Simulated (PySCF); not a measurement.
Gas-phase reaction: S₆ + 6 CS = 6 CS₂

Method: PySCF energies plus ideal-gas RRHO corrections (1 bar). † marks an energy on the PBE0/def2-TZVP geometry and frequencies; other levels use their own. CCSD(T) freezes the core. All species are closed-shell singlets. CCSD(T) isn't extrapolated to the basis-set limit. Warning, large T1 diagnostic: CS, CS₂ (CCSD(T)/def2-SVP†).

| level | ΔH°(298 K), kJ |
|---|---|
| CCSD(T)/def2-SVP† | -1233 |
| PBE/def2-TZVP† | ? |
| PBE0/def2-TZVP | -1284 |
| r2SCAN/def2-TZVP† | -1351 |
| ωB97X-V/def2-TZVP† | ? |

Problem. Some entries are withheld; supply them.

Solution. 
- PBE/def2-TZVP†, ΔH°(298 K), kJ: -1323
- ωB97X-V/def2-TZVP†, ΔH°(298 K), kJ: -1122
